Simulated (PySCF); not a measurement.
Gas-phase reaction: 3 BH + 6 O = (HBO₂)₃

Energies from PySCF, thermal terms from the rigid-rotor harmonic-oscillator model, ideal gas at 1 bar. 'Table' is the NASA 1993 thermochemical table (part measured, part estimated). S°(298 K) at PBE0/def2-TZVP differs from the NASA 1993 table for (HBO₂)₃ (+10 J/mol/K); whether the harmonic model or the table's entry is off was not settled. † marks an energy on the PBE0/def2-TZVP geometry and frequencies. Open shells (unrestricted): O (multiplicity 3, electronic degeneracy 9); the rest are closed-shell singlets. Spin-orbit splitting is ignored; it lowers the true energy and changes the entropy of O. The harmonic model lacks anharmonicity and excited electronic states, which grow with temperature; levels with a mode under 35 cm⁻¹ are left out. Internal rotation in (HBO₂)₃ is treated as a harmonic vibration of one conformer, which makes the entropy rough. The table's entry may be an old estimate for BH, (HBO₂)₃ (not checked at source).

log10 K (1 bar standard state):

```tsv
T (K)	table	BLYP/def2-TZVP†	HF/def2-TZVP†	M06-2X/def2-TZVP†	PBE0/def2-SVP†	LDA/def2-TZVP†
1400	129.8	127.4	76.9	132.0	133.8	165.8
1600	106.0	104.0	59.7	108.0	109.5	137.5
1800	87.6	85.7	46.4	89.3	90.6	115.6
2000	72.8	71.2	35.8	74.4	75.6	98.0
2500	46.3	45.0	16.7	47.5	48.5	66.5
```
Ten kJ in ΔG° is worth 0.37 decades in K at 1400 K and 0.21 at 2500 K.
